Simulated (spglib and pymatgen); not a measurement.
**ErCu4Pd: one structure**

```yaml
crystal:
  lattice:
    - [0.00000, 3.48155, 3.48155]
    - [3.48155, 0.00000, 3.48155]
    - [3.48155, 3.48155, 0.00000]
  atoms:
    - { symbol: Er, position: [0.00000, 0.00000, 0.00000] }
    - { symbol: Cu, position: [0.37583, 0.37583, 0.37583] }
    - { symbol: Cu, position: [0.87251, 0.37583, 0.37583] }
    - { symbol: Cu, position: [0.37583, 0.87251, 0.37583] }
    - { symbol: Cu, position: [0.37583, 0.37583, 0.87251] }
    - { symbol: Pd, position: [0.75000, 0.75000, 0.75000] }
```

**Question.** Compute the reciprocal basis b1, b2, b3 (a_i·b_j = 2π δ_ij).

**Answer.** rows in 1/Å:
```
-0.9024   0.9024   0.9024
 0.9024  -0.9024   0.9024
 0.9024   0.9024  -0.9024
```

Zone volume 2.939 Å⁻³.

**Question.** How many irreducible k-points remain of a Γ-centred 12×12×12 mesh, with time reversal?

**Answer.** 72 of 1728.

**Question.** Which high-symmetry points and path would a band plot use?

**Answer.** This is not unique; one that fits is the path of Hinuma et al. (seekpath, lattice type cF2): Γ–X, X–U, K–Γ, Γ–L, L–W, W–X.

| point | k1 | k2 | k3 |
|---|---|---|---|
| Γ | 0.0000 | 0.0000 | 0.0000 |
| X | 0.5000 | 0.0000 | 0.5000 |
| U | 0.6250 | 0.2500 | 0.6250 |
| K | 0.3750 | 0.3750 | 0.7500 |
| L | 0.5000 | 0.5000 | 0.5000 |
| W | 0.5000 | 0.2500 | 0.7500 |

Coordinates from mp-1077518 of the Materials Project (computed, not measured). Analysis: spglib and pymatgen, 0.01 Å.
